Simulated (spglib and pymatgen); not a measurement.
HoGa₂Ni in Cmcm

```cif
data_Ga8Ho4Ni4
_chemical_formula_sum 'Ho4 Ga8 Ni4'
_space_group_name_H-M_alt 'Cmcm'
_space_group_IT_number 63
_space_group_name_Hall '-C 2c 2'
_cell_length_a 4.07135
_cell_length_b 10.00328
_cell_length_c 6.59229
_cell_angle_alpha 90.000
_cell_angle_beta 90.000
_cell_angle_gamma 90.000
loop_
_space_group_symop_operation_xyz
  'x, y, z'
  '-x, -y, -z'
  '-x, -y, z+1/2'
  'x, y, -z+1/2'
  'x, -y, -z'
  '-x, y, z'
  '-x, y, -z+1/2'
  'x, -y, z+1/2'
  'x+1/2, y+1/2, z'
  '-x+1/2, -y+1/2, -z'
  '-x+1/2, -y+1/2, z+1/2'
  'x+1/2, y+1/2, -z+1/2'
  'x+1/2, -y+1/2, -z'
  '-x+1/2, y+1/2, z'
  '-x+1/2, y+1/2, -z+1/2'
  'x+1/2, -y+1/2, z+1/2'
loop_
_atom_site_label
_atom_site_type_symbol
_atom_site_symmetry_multiplicity
_atom_site_Wyckoff_symbol
_atom_site_fract_x
_atom_site_fract_y
_atom_site_fract_z
_atom_site_occupancy
Ho1 Ho 4 c 0.00000 0.42891 0.25000 1
Ga1 Ga 8 f 0.00000 0.14544 0.05453 1
Ni1 Ni 4 c 0.00000 0.71089 0.25000 1
```

Problem. What layers does a cut along (100) meet, and what is the surface unit cell?

Solution. Surface mesh 6.592 Å × 10.003 Å, angle 90.0°, area 65.94 Å². The stacking repeats (up to a lateral shift) every 2.036 Å. Layers (atoms within 0.1 Å grouped), per mesh:

```csv
layer,height (Å),atoms,gap to next (Å)
1,0.00,Ga4 Ho2 Ni2,2.04
```

The structure is the DFT-relaxed one (GGA, GGA+U or r2SCAN) of Materials Project entry mp-1025433. By spglib and pymatgen, symprec 0.01 Å.
